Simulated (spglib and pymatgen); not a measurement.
Input:

```xyz
24
Lattice="5.8586 0.0000 0.0000 0.0000 10.0276 0.0000 -1.0861 0.0000 7.3268" Properties=species:S:1:pos:R:3 pbc="T T T"
Rb     1.5099     2.7616     0.1838
Rb     3.2626     7.2660     7.1430
Rb     3.8057     7.7754     3.4796
Rb     0.9668     2.2522     3.8472
Rb     1.2045     9.2033     1.3825
Rb     3.5680     0.8243     5.9443
Rb     4.1111     4.1895     2.2809
Rb     0.6614     5.8380     5.0459
C      1.1738     5.8380     1.9109
C      3.5987     4.1895     5.4159
C      4.1418     0.8243     1.7525
C      0.6307     9.2033     5.5743
O     -0.4404     8.4899     5.7557
O      5.2129     1.5376     1.5712
O      4.6698     3.4762     5.2346
O      0.1026     6.5514     2.0923
O      1.6741     8.6913     5.0023
O      3.0984     1.3363     2.3246
O      2.5553     3.6775     5.9880
O      2.2171     6.3500     1.3388
O      1.1945     4.6070     2.3281
O      3.5780     5.4206     4.9987
O      4.1211     9.6207     1.3353
O      0.6514     0.4068     5.9915
```

Task: Find the space group, the conventional cell and the occupied Wyckoff positions.

Result: Monoclinic, point group 2/m, Pearson symbol mP24; the primitive cell holds 24 atoms. Sites, in one of the equivalent choices of origin:

Space group P2₁/c (No. 14); a = 5.859 Å, b = 10.028 Å, c = 7.407 Å, α = γ = 90.00°, β = 98.43°

| atom | site | symmetry | x | y | z |
|---|---|---|---|---|---|
| Rb | 4e | 1 | 0.2624 | 0.2754 | 0.0251 |
| Rb | 4e | 1 | 0.2406 | 0.9178 | 0.1887 |
| C | 4e | 1 | 0.7513 | 0.0822 | 0.2392 |
| O | 4e | 1 | 0.0705 | 0.6533 | 0.2856 |
| O | 4e | 1 | 0.5877 | 0.1333 | 0.3173 |
| O | 4e | 1 | 0.2628 | 0.4594 | 0.3177 |

Structure: Materials Project mp-4138, relaxed with DFT. (spglib and pymatgen; tolerance 0.01 Å.)
